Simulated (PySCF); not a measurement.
Gas-phase reaction: SnCl₂ + 2 OH = SnH₂Cl₂ + O₂

Method: PySCF energies plus ideal-gas RRHO corrections (1 bar). † marks an energy on the PBE0/def2-TZVP geometry and frequencies. MP2 freezes the core. Open shells (unrestricted): OH (multiplicity 2, electronic degeneracy 4), O₂ (multiplicity 3); the rest are closed-shell singlets. Spin-orbit splitting is ignored; it lowers the true energy and changes the entropy of OH. Sn: scalar-relativistic def2 core potential, no spin-orbit coupling. SnH₂Cl₂: computed as isolated molecules; such fragments, hydroxides, amides, oligomers or adducts are transient or little studied in the gas. MP2 isn't extrapolated to the basis-set limit; its ΔH°(298 K) is -110.7 kJ in def2-SVP and -65.3 kJ in def2-TZVPP. The harmonic model lacks anharmonicity and excited electronic states, which grow with temperature; levels with a mode under 35 cm⁻¹ are left out. Soft modes under 120 cm⁻¹ make the harmonic entropy rough for SnCl₂, SnH₂Cl₂.

ΔH° and ΔS° at 298 K: BLYP/def2-TZVP† -50 kJ, -154 J/K; MP2/def2-SVP† -111 kJ, -154 J/K; MP2/def2-TZVPP† -65 kJ, -154 J/K.

**Question.** With the heat capacities included, give log10 K (1 bar) at 500, 1200, 1800, 2000, 2500 K from BLYP/def2-TZVP†, MP2/def2-SVP†, MP2/def2-TZVPP†.

**Answer.** 
```
T (K)  BLYP/def2-TZVP†  MP2/def2-SVP†  MP2/def2-TZVPP†
-----  ---------------  -------------  ---------------
500               -2.9            3.5             -1.3
1200              -5.9           -3.2             -5.2
1800              -6.4           -4.7             -6.0
2000              -6.5           -5.0             -6.1
2500              -6.7           -5.4             -6.4
```
